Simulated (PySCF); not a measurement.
Gas-phase reaction: SnH2 + 3 Cl2 → SnCl4 + 2 HCl

Energies from PySCF, thermal terms from the rigid-rotor harmonic-oscillator model, ideal gas at 1 bar. † marks an energy on the PBE0/def2-TZVP geometry and frequencies. CCSD(T) freezes the core. All species are closed-shell singlets. B3LYP is the form with VWN-RPA correlation. Sn: scalar-relativistic def2 core potential, no spin-orbit coupling. SnH2: computed as isolated molecules; such fragments, hydroxides, amides, oligomers or adducts are transient or little studied in the gas. CCSD(T) isn't extrapolated to the basis-set limit; its ΔH°(298 K) is -957.2 kJ in def2-SVP and -925.9 kJ in def2-TZVPP. The harmonic model lacks anharmonicity and excited electronic states, which grow with temperature; levels with a mode under 35 cm⁻¹ are left out. Soft modes under 120 cm⁻¹ make the harmonic entropy rough for SnCl4.

ΔH° and ΔS° at 298 K: B3LYP/def2-TZVP† -856 kJ, -156 J/K; BLYP/def2-TZVP† -812 kJ, -156 J/K; CCSD(T)/def2-TZVPP† -926 kJ, -156 J/K; PBE0/def2-QZVP† -898 kJ, -156 J/K.

Q: With the heat capacities included, give log10 K (1 bar) at 1000, 1200, 1600, 1800, 2500 K from B3LYP/def2-TZVP†, BLYP/def2-TZVP†, CCSD(T)/def2-TZVPP†, PBE0/def2-QZVP†.

A: 
```tsv
T (K)	B3LYP/def2-TZVP†	BLYP/def2-TZVP†	CCSD(T)/def2-TZVPP†	PBE0/def2-QZVP†
1000	37.0	34.6	40.6	39.1
1200	29.6	27.7	32.6	31.4
1600	20.4	18.9	22.7	21.7
1800	17.3	16.0	19.4	18.5
2500	10.5	9.6	12.0	11.4
```
